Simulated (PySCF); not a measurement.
C3H6O2Si, SMILES C[C@H]1O[SiH2]C1=O.

The structure is a stationary point at B3LYP-D3(BJ)/def2-SVP. The structure was generated by enumeration; whether it is a known compound was not checked.

Computed with SMD-M06-2X/def2-SVP run with PySCF.

Solvation free energies are E(SMD) − E(gas) at the gas-phase geometry, for 1 M in both phases. In vacuum the dipole moment is 0.90 D.

Q: Estimate the solvation free energies in water, methanol, dimethylsulfoxide. (An estimate is asked for; the answer gives what the named calculation found.)

A: 
```tsv
solvent	ΔG(solv) (kcal/mol)	its non-electrostatic (CDS) part	dipole (D)
water	-3.2	4.0	1.23
methanol	-4.8	2.2	1.23
dimethylsulfoxide	-4.9	-1.2	1.07
```
